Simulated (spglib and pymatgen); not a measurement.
## PrSnRu in Pnma

Space group Pnma (No. 62); a = 7.6789 Å, b = 4.8671 Å, c = 7.3694 Å, α = 90.00°, β = 90.00°, γ = 90.00°

```json
[
 {"atom": "Pr", "site": "4c", "symmetry": ".m.", "x": "0.0337", "y": "0.7500", "z": "0.3088"},
 {"atom": "Sn", "site": "4c", "symmetry": ".m.", "x": "0.3059", "y": "0.2500", "z": "0.3871"},
 {"atom": "Ru", "site": "4c", "symmetry": ".m.", "x": "0.1506", "y": "0.2500", "z": "0.0576"}
]
```

The cell is strained by +2 % along [110]; perpendicular directions and fractional coordinates are kept.

Problem. Which space group has the crystal after this change?

Solution. Monoclinic, point group 2/m (order 4, from 8), Pearson symbol mP12. (No energy is implied.) Sites in one of the equivalent settings:

Space group P2₁/c (No. 14); a = 4.895 Å, b = 7.369 Å, c = 7.789 Å, α = 90.00°, β = 91.03°, γ = 90.00°

| atom | site | symmetry | x | y | z |
|---|---|---|---|---|---|
| Pr | 4e | 1 | 0.2500 | 0.6912 | 0.0337 |
| Sn | 4e | 1 | 0.2500 | 0.1129 | 0.1942 |
| Ru | 4e | 1 | 0.2500 | 0.4424 | 0.3494 |

Structure: Materials Project mp-21010, relaxed with DFT. Analysis: spglib and pymatgen, 0.01 Å.
